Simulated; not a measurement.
composition Si15P, cell Si60P4, first heated far above this temperature, then brought to it [in the run: it was liquid; mean temperature 2075 K (target 2090 K); density 2.44 g/cm³; mean pressure 0.6 GPa against a target of 0; one k-point, which a denser mesh shifts by 0.0 GPa in pressure and 0.10 eV/Å in forces]. The solute's share, one atom in sixteen, is far above doping levels in devices. Bonds are counted up to P-P 2.82 Å, P-Si 3.06 Å, Si-Si 3.26 Å.

Task: What distribution of Si-Si-Si angles does PBE give?

Result: mean 98°, standard deviation 33°.
| angle (°) | p (1/°) |
|---|---|
| 1.5 | 0.0000 |
| 4.5 | 0.0000 |
| 7.5 | 0.0000 |
| 10.5 | 0.0000 |
| 13.5 | 0.0000 |
| 16.5 | 0.0000 |
| 19.5 | 0.0000 |
| 22.5 | 0.0000 |
| 25.5 | 0.0000 |
| 28.5 | 0.0000 |
| 31.5 | 0.0000 |
| 34.5 | 0.0000 |
| 37.5 | 0.0000 |
| 40.5 | 0.0006 |
| 43.5 | 0.0028 |
| 46.5 | 0.0063 |
| 49.5 | 0.0091 |
| 52.5 | 0.0107 |
| 55.5 | 0.0108 |
| 58.5 | 0.0105 |
| 61.5 | 0.0096 |
| 64.5 | 0.0092 |
| 67.5 | 0.0089 |
| 70.5 | 0.0089 |
| 73.5 | 0.0087 |
| 76.5 | 0.0095 |
| 79.5 | 0.0095 |
| 82.5 | 0.0098 |
| 85.5 | 0.0101 |
| 88.5 | 0.0103 |
| 91.5 | 0.0102 |
| 94.5 | 0.0104 |
| 97.5 | 0.0104 |
| 100.5 | 0.0104 |
| 103.5 | 0.0100 |
| 106.5 | 0.0098 |
| 109.5 | 0.0093 |
| 112.5 | 0.0092 |
| 115.5 | 0.0090 |
| 118.5 | 0.0082 |
| 121.5 | 0.0081 |
| 124.5 | 0.0077 |
| 127.5 | 0.0075 |
| 130.5 | 0.0073 |
| 133.5 | 0.0070 |
| 136.5 | 0.0066 |
| 139.5 | 0.0063 |
| 142.5 | 0.0057 |
| 145.5 | 0.0054 |
| 148.5 | 0.0050 |
| 151.5 | 0.0046 |
| 154.5 | 0.0041 |
| 157.5 | 0.0036 |
| 160.5 | 0.0032 |
| 163.5 | 0.0028 |
| 166.5 | 0.0022 |
| 169.5 | 0.0018 |
| 172.5 | 0.0013 |
| 175.5 | 0.0008 |
| 178.5 | 0.0003 |
